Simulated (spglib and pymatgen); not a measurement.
```cif
data_Ba24Ir6O36
_chemical_formula_sum 'Ba24 Ir6 O36'
_space_group_name_H-M_alt 'R-3c :H'
_space_group_IT_number 167
_space_group_name_Hall '-R 3 2"c'
_cell_length_a 10.30592
_cell_length_b 10.30592
_cell_length_c 12.72734
_cell_angle_alpha 90.000
_cell_angle_beta 90.000
_cell_angle_gamma 120.000
loop_
_atom_site_label
_atom_site_type_symbol
_atom_site_symmetry_multiplicity
_atom_site_Wyckoff_symbol
_atom_site_fract_x
_atom_site_fract_y
_atom_site_fract_z
_atom_site_occupancy
Ba1 Ba 18 e 0.36684 0.36684 0.25000 1
Ba2 Ba 6 a 0.00000 0.00000 0.25000 1
Ir1 Ir 6 b 0.00000 0.00000 0.00000 1
O1 O 36 f 0.17624 0.15479 0.09341 1
```

Question: Treat the ions as point charges Ba +2, Ir +4, O -2: what are the Madelung potentials and the lattice sum per formula unit?

Answer: Ewald energy -280.23 eV per Ba4IrO6 (-27038 kJ/mol). Potentials: Ba (18e) -18.80 V, Ba (6a) -17.70 V, Ir (6b) -41.64 V, O (36f) 20.48 V (zero of potential: the cell average). This is the point-charge term alone, without repulsion, polarisation or covalency.

Structure: Materials Project mp-754684, relaxed with DFT. By spglib and pymatgen, symprec 0.01 Å.
